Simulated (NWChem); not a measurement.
## Volume series of BeSe (zincblende structure): lattice constant and bulk modulus

The numbers come from NWChem runs, not from measurements. Level: LDA (Vosko), default library pseudopotentials (valence charges Se 6, Be 2, d shells of Se in the core), cutoff 30 Ha, shifted 4×4×4 mesh, two-atom cell, no spin-orbit coupling. The cell is scaled uniformly; the run nearest the minimum isn't listed, and energies count from the lowest row shown.

| volume (Å³/cell) | E (meV/atom) |
|---|---|
| 30.20 | ? |
| 30.84 | 5.3 |
| 31.48 | 0.1 |
| 32.77 | 0.0 |
| 33.41 | 4.6 |
| 34.05 | 12.0 |

Problem. Fit the energy as a cubic in V^(−2/3), give the equilibrium lattice constant and bulk modulus, and predict the withheld row.

Solution. The minimum lies at V₀ = 32.13 Å³, so a₀ = (4V₀)^(1/3) = 5.046 Å, and B₀ = V·d²E/dV² ≈ 81 GPa. The fit predicts 14.3 meV/atom at 30.20 Å³; the run gave 14.5.
